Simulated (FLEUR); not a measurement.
# Magnetic state of Cobalt from several starts

Aim: find out whether Cobalt carries moments, and which collinear order costs least.

Calculated with FLEUR MaX-R8.1; PBE; all-electron FLAPW, Dirac cores, scalar-relativistic bands.

This is a report of a sequence of runs, with most program output left out.

## (1) Set-up

It takes space group P6_3/mmc (No. 194, hexagonal). The conventional cell has a = 2.507 Å, b = 2.507 Å, c = 4.070 Å, α = 90.00°, β = 90.00°, γ = 120.00°. Nearest to Co lie 12 Co at 2.50 to 2.51 Å.

As a file:

```xyz
2
Lattice="2.5074 0.0000 0.0000 -1.2537 2.1715 0.0000 0.0000 0.0000 4.0699" Properties=species:S:1:pos:R:3 pbc="T T T"
Co    0.0000    1.4476    1.0175
Co    1.2537    0.7238    3.0524
```

## (2) Order 1, typed as ferro ++

The parallel start is the test of whether parallel moments hold.

inpgen writes inp.xml from crystal.txt; cutoffs, mixing, functional, smearing and local orbitals are then set in the file. The k list default-1 (kpts.xml, not shown) is a Γ-centred 14×14×8 mesh; where the ranks do not divide the number of points, some are split in two of half the weight.

Contents of inp.xml:

```
<?xml version="1.0" encoding="UTF-8" standalone="no"?>
<fleurInput fleurInputVersion="0.39">
   <comment>
      Co
   </comment>
   <calculationSetup>
      <cutoffs Kmax="3.6" Gmax="10.8" GmaxXC="10.8" numbands="0"/>
      <scfLoop itmax="90" minDistance="0.00002" maxIterBroyd="15" imix="Anderson" alpha="0.05" precondParam="0.0" spinf="2.0" sdNocoIR="T"/>
      <coreElectrons ctail="T" frcor="F" kcrel="0" coretail_lmax="0"/>
      <xcFunctional name="pbe" relativisticCorrections="F"/>
      <magnetism jspins="2"/>
      <soc l_soc="F" theta="0.0" phi="0.0" spav="F"/>
      <expertModes spex="0" secvar="F"/>
      <geometryOptimization l_f="F" forcealpha="1.0" forcemix="BFGS" epsdisp="0.00001" epsforce="0.00001"/>
      <ldaU l_linMix="F" mixParam="0.05" spinf="1.0"/>
   </calculationSetup>
   <cell>
      <bzIntegration valenceElectrons="34.0" mode="hist" fermiSmearingEnergy="0.00183747">
         <kPointListSelection listName="default-1"/>
         <xi:include xmlns:xi="http://www.w3.org/2001/XInclude" href="kpts.xml"> </xi:include>
      </bzIntegration>
      <xi:include xmlns:xi="http://www.w3.org/2001/XInclude" href="sym.xml"> </xi:include>
      <bulkLattice scale="1.0">
         <bravaisMatrix>
            <row-1>    4.7382992847653478     0.0000000000188973     0.0000000000000000</row-1>
            <row-2>   -2.3691496423921228     4.1034875513345304     0.0000000000000000</row-2>
            <row-3>    0.0000000000000000     0.0000000000000000     7.6909963545095392</row-3>
         </bravaisMatrix>
      </bulkLattice>
   </cell>
   <atomSpecies>
      <species name="Cobalt (Co2.000" element="Co" atomicNumber="27">
         <mtSphere radius="2.3" gridPoints="761" logIncrement="0.016"/>
         <atomicCutoffs lmax="8" lnonsphr="6"/>
         <electronConfig flipSpins="F">
            <coreConfig>(1s1/2) (2s1/2) (2p1/2) (2p3/2)</coreConfig>
            <valenceConfig>(3s1/2) (3p1/2) (3p3/2) (4s1/2) (3d3/2) (3d5/2)</valenceConfig>
            <stateOccupation state="(3d3/2)" spinUp="1.5" spinDown="1.3"/>
            <stateOccupation state="(3d5/2)" spinUp="3.0" spinDown="1.2"/>
         </electronConfig>
         <energyParameters s="4" p="4" d="3" f="4"/>
         <lo type="SCLO" l="0" n="3" eDeriv="0"/>
         <lo type="SCLO" l="1" n="3" eDeriv="0"/>
      </species>
   </atomSpecies>
   <atomGroups>
      <atomGroup species="Cobalt (Co2.000">
         <relPos label="                   1">1.000/3.000 -1.000/3.000 1.000/4.000</relPos>
         <relPos label="                   2">-1.000/3.000 1.000/3.000 -1.000/4.000</relPos>
         <force calculate="T" relaxXYZ="TTT"/>
      </atomGroup>
   </atomGroups>
   <output dos="F" band="F" slice="F">
      <bandDOS minEnergy="-.5*Htr" maxEnergy="0.5*Htr" sigma="0.015" storeEVData="T"/>
      <plotting iplot="0" polar="F">
         <plot TwoD="T" vec1="  1.0  0.0  0.0" vec2="  0.0  1.0  0.0" vec3="  0.0  0.0  1.0" zero="  0.0  0.0  0.0" file="plot"/>
      </plotting>
      <moessbauerParams electricFieldGradient="F" isomerShift="F" coreHyperfine="F" valenceHyperfine="F"/>
   </output>
</fleurInput>
```

Contents of crystal.txt:

```
Co
&input film=F cartesian=F /
2.50739999997  0.00000000001  0.00000000000
-1.25369999999  2.17147209742  0.00000000000
0.00000000000  0.00000000000  4.06990000000
1.8897261246
1.0 1.0 1.0

2
27 0.33333333333  0.66666666667  0.25000000000 : 2.000
27 0.66666666667  0.33333333333  0.75000000000 : 2.000

&kpt div1=14 div2=14 div3=8 gamma=T /
```

Launch:

```bash
OMP_NUM_THREADS=1 inpgen -f crystal.txt > inpgen.log  # inp.xml is then edited as shown
OMP_NUM_THREADS=1 mpirun -n 4 fleur_MPI > fleur.log
```

Run time: 14 s. Hardware: 4 MPI ranks of Intel Xeon Platinum 8488C (Sapphire Rapids), shared host; peak memory 0.22 GiB; 55 s of CPU time.

This step gave:

```
free energy                                                       : -75836.8332 eV
program's band gap on this mesh (in a metal only a level spacing) : 0.004120 eV
magnetization                                                     : 3.223 μB
final state                                                       : ferromagnetic
largest moment                                                    : 1.675 μB
```

After 19 cycles the largest moment stands at 1.68 μB.

## (3) Order 2, typed as antiferro +-

Another pattern of signs weighs the neighbour shells otherwise.

inp.xml, as its differences from that of step 2:

```diff
@@ -44,2 +44,15 @@
       </species>
+      <species name="Cobalt (Co-2.000" element="Co" atomicNumber="27">
+         <mtSphere radius="2.3" gridPoints="761" logIncrement="0.016"/>
+         <atomicCutoffs lmax="8" lnonsphr="6"/>
+         <electronConfig flipSpins="F">
+            <coreConfig>(1s1/2) (2s1/2) (2p1/2) (2p3/2)</coreConfig>
+            <valenceConfig>(3s1/2) (3p1/2) (3p3/2) (4s1/2) (3d3/2) (3d5/2)</valenceConfig>
+            <stateOccupation state="(3d3/2)" spinUp="1.3" spinDown="1.5"/>
+            <stateOccupation state="(3d5/2)" spinUp="1.2" spinDown="3.0"/>
+         </electronConfig>
+         <energyParameters s="4" p="4" d="3" f="4"/>
+         <lo type="SCLO" l="0" n="3" eDeriv="0"/>
+         <lo type="SCLO" l="1" n="3" eDeriv="0"/>
+      </species>
    </atomSpecies>
@@ -48,2 +61,5 @@
          <relPos label="                   1">1.000/3.000 -1.000/3.000 1.000/4.000</relPos>
+         <force calculate="T" relaxXYZ="TTT"/>
+      </atomGroup>
+      <atomGroup species="Cobalt (Co-2.000">
          <relPos label="                   2">-1.000/3.000 1.000/3.000 -1.000/4.000</relPos>
```

crystal.txt, as its differences from that of step 2:

```diff
@@ -10,3 +10,3 @@
 27 0.33333333333  0.66666666667  0.25000000000 : 2.000
-27 0.66666666667  0.33333333333  0.75000000000 : 2.000
+27 0.66666666667  0.33333333333  0.75000000000 : -2.000
```

Run time: 28 s. Hardware: 4 MPI ranks; peak memory 0.26 GiB.

Read from the output:

- free energy: -75836.3737 eV
- program's band gap on this mesh (in a metal only a level spacing): 1.09e-6 eV
- magnetization: 0 μB
- final state: antiferromagnetic
- largest moment: 1.041 μB

It lies 230 meV a seeded atom over the first start, and its largest moment is 1.04 μB against 1.68 μB.

## (4) Order 3, typed as antiferro q=(0,1/2,0) +-+-

An opposed order shows whether neighbours prefer unlike signs.

The cell is doubled to 4 atoms to hold this order. The mesh is halved along the doubled vector, so that both cells sample the same points. The k list default-1 (kpts.xml, not shown) is a Γ-centred 14×7×8 mesh.

inp.xml, as its differences from that of step 3:

```diff
@@ -17,3 +17,3 @@
    <cell>
-      <bzIntegration valenceElectrons="34.0" mode="hist" fermiSmearingEnergy="0.00183747">
+      <bzIntegration valenceElectrons="68.0" mode="hist" fermiSmearingEnergy="0.00183747">
          <kPointListSelection listName="default-1"/>
@@ -24,4 +24,4 @@
          <bravaisMatrix>
-            <row-1>    4.7382992847653478     0.0000000000188973     0.0000000000000000</row-1>
-            <row-2>   -2.3691496423921228     4.1034875513345304     0.0000000000000000</row-2>
+            <row-1>    4.7382992848220402     0.0000000000000000     0.0000000000000000</row-1>
+            <row-2>   -4.7382992848220402     8.2069751025934714     0.0000000000000000</row-2>
             <row-3>    0.0000000000000000     0.0000000000000000     7.6909963545095392</row-3>
@@ -60,3 +60,4 @@
       <atomGroup species="Cobalt (Co2.000">
-         <relPos label="                   1">1.000/3.000 -1.000/3.000 1.000/4.000</relPos>
+         <relPos label="                   1">1.000/3.000 1.000/12.000 1.000/4.000</relPos>
+         <relPos label="                   3">-1.000/3.000 -1.000/12.000 -1.000/4.000</relPos>
          <force calculate="T" relaxXYZ="TTT"/>
@@ -64,3 +65,4 @@
       <atomGroup species="Cobalt (Co-2.000">
-         <relPos label="                   2">-1.000/3.000 1.000/3.000 -1.000/4.000</relPos>
+         <relPos label="                   2">1.000/3.000 -5.000/12.000 1.000/4.000</relPos>
+         <relPos label="                   4">-1.000/3.000 5.000/12.000 -1.000/4.000</relPos>
          <force calculate="T" relaxXYZ="TTT"/>
```

Contents of crystal.txt:

```
Co
&input film=F cartesian=F /
2.50740000000  0.00000000000  0.00000000000
-2.50740000000  4.34294419480  0.00000000000
0.00000000000  0.00000000000  4.06990000000
1.8897261246
1.0 1.0 1.0

4
27 0.33333333340  0.33333333340  0.25000000000 : 2.000
27 0.33333333335  0.83333333335  0.25000000000 : -2.000
27 0.66666666660  0.16666666660  0.75000000000 : 2.000
27 0.66666666665  0.66666666665  0.75000000000 : -2.000

&kpt div1=14 div2=7 div3=8 gamma=T /
```

Elapsed: 3.5 min, on 4 MPI ranks; peak memory 0.4 GiB.

Spin moment in the muffin-tin sphere by atom:

```
atom  spin moment in the muffin-tin sphere (μB)
 Co1                                       1.22
 Co2                                      -1.22
 Co3                                       1.22
 Co4                                      -1.22
```

Numbers from this step:

| Item | Value |
| --- | --- |
| free energy | -151672.8705 eV |
| program's band gap on this mesh (in a metal only a level spacing) | 2.19e-4 eV |
| magnetization | 0 μB |
| final state | antiferromagnetic |

It lies 199 meV a seeded atom over the first start, and its largest moment is 1.22 μB against 1.68 μB.

## (5) Run 4 (antiferro q=(0,0,1/2) +-+-)

The cell is doubled to 4 atoms to hold this order. The mesh is halved along the doubled vector, so that both cells sample the same points. The k list default-1 (kpts.xml, not shown) is a Γ-centred 14×14×4 mesh.

inp.xml, as its differences from that of step 4:

```diff
@@ -24,5 +24,5 @@
          <bravaisMatrix>
-            <row-1>    4.7382992848220402     0.0000000000000000     0.0000000000000000</row-1>
-            <row-2>   -4.7382992848220402     8.2069751025934714     0.0000000000000000</row-2>
-            <row-3>    0.0000000000000000     0.0000000000000000     7.6909963545095392</row-3>
+            <row-1>    4.7382992847653478     0.0000000000188973     0.0000000000000000</row-1>
+            <row-2>   -2.3691496423921228     4.1034875513345304     0.0000000000000000</row-2>
+            <row-3>    0.0000000000000000     0.0000000000000000    15.3819927090190784</row-3>
          </bravaisMatrix>
@@ -60,4 +60,4 @@
       <atomGroup species="Cobalt (Co2.000">
-         <relPos label="                   1">1.000/3.000 1.000/12.000 1.000/4.000</relPos>
-         <relPos label="                   3">-1.000/3.000 -1.000/12.000 -1.000/4.000</relPos>
+         <relPos label="                   1">1.000/3.000 -1.000/3.000 -1.000/8.000</relPos>
+         <relPos label="                   3">-1.000/3.000 1.000/3.000 1.000/8.000</relPos>
          <force calculate="T" relaxXYZ="TTT"/>
@@ -65,4 +65,4 @@
       <atomGroup species="Cobalt (Co-2.000">
-         <relPos label="                   2">1.000/3.000 -5.000/12.000 1.000/4.000</relPos>
-         <relPos label="                   4">-1.000/3.000 5.000/12.000 -1.000/4.000</relPos>
+         <relPos label="                   2">1.000/3.000 -1.000/3.000 3.000/8.000</relPos>
+         <relPos label="                   4">-1.000/3.000 1.000/3.000 -3.000/8.000</relPos>
          <force calculate="T" relaxXYZ="TTT"/>
```

Contents of crystal.txt:

```
Co
&input film=F cartesian=F /
2.50739999997  0.00000000001  0.00000000000
-1.25369999999  2.17147209742  0.00000000000
0.00000000000  0.00000000000  8.13980000000
1.8897261246
1.0 1.0 1.0

4
27 0.33333333333  0.66666666667  0.12500000000 : 2.000
27 0.33333333333  0.66666666667  0.62500000000 : -2.000
27 0.66666666667  0.33333333333  0.37500000000 : 2.000
27 0.66666666667  0.33333333333  0.87500000000 : -2.000

&kpt div1=14 div2=14 div3=4 gamma=T /
```

The job ended after 40 s (4 MPI ranks; peak memory 0.28 GiB).

This step gave:

| Property | Result |
| --- | --- |
| free energy | -151673.1887 eV |
| program's band gap on this mesh (in a metal only a level spacing) | 0.008696 eV |
| magnetization | 0 μB |
| final state | antiferromagnetic |
| largest moment | 1.540 μB |

It lies 119 meV a seeded atom over the first start, and its largest moment is 1.54 μB against 1.68 μB.

(Part 1 of 2 ends here.)

[Logs and program files are shortened in this print: banners, set-up blocks, solver, clock and traceback lines can be left out without a mark of their own.]

[Logs are printed without paths, hosts, clocks, repeated set-up lines and the standing remarks that a program may print on its own settings, such as how far it seeks lower states.]

[Hosts, paths, dates, database ids (printed as entryN), source tags and the programs' standing remarks are cut or masked in the printed files.]

[Where a cell is said to come from a database of computed structures, the database is the Materials Project.]
